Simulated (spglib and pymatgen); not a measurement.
Data:

```cif
data_Co2Ni4O8
_chemical_formula_sum 'Co2 Ni4 O8'
_space_group_name_H-M_alt 'P 1'
_space_group_IT_number 1
_cell_length_a 5.74408
_cell_length_b 5.74408
_cell_length_c 5.74408
_cell_angle_alpha 60.000
_cell_angle_beta 60.000
_cell_angle_gamma 60.000
loop_
_space_group_symop_operation_xyz
  'x, y, z'
loop_
_atom_site_label
_atom_site_type_symbol
_atom_site_fract_x
_atom_site_fract_y
_atom_site_fract_z
_atom_site_occupancy
Co1 Co 0.75000 0.75000 0.75000 1
Co2 Co 0.50000 0.50000 0.50000 1
Ni1 Ni 0.12500 0.62500 0.12500 1
Ni2 Ni 0.12500 0.12500 0.12500 1
Ni3 Ni 0.62500 0.12500 0.12500 1
Ni4 Ni 0.12500 0.12500 0.62500 1
O1 O 0.35511 0.88163 0.88163 1
O2 O 0.36837 0.36837 0.89489 1
O3 O 0.88163 0.35511 0.88163 1
O4 O 0.36837 0.36837 0.36837 1
O5 O 0.88163 0.88163 0.88163 1
O6 O 0.36837 0.89489 0.36837 1
O7 O 0.88163 0.88163 0.35511 1
O8 O 0.89489 0.36837 0.36837 1
```

### Question
Determine the space group and list the independent atoms.

### Answer
Cubic, point group m-3m, Pearson symbol cF56, spinel structure; the primitive cell holds 14 atoms. Sites, in one of the equivalent choices of origin:

Space group Fd-3m, origin choice 1 (No. 227); a = 8.1234 Å, b = 8.1234 Å, c = 8.1234 Å, α = 90.00°, β = 90.00°, γ = 90.00°

```tsv
atom	site	symmetry	x	y	z
Co	8a	-43m	0.0000	0.0000	0.0000
Ni	16d	.-3m	0.6250	0.6250	0.6250
O	32e	.3m	0.3816	0.3816	0.3816
```

Structure: Materials Project mp-754168, relaxed with DFT. By spglib and pymatgen, symprec 0.01 Å.
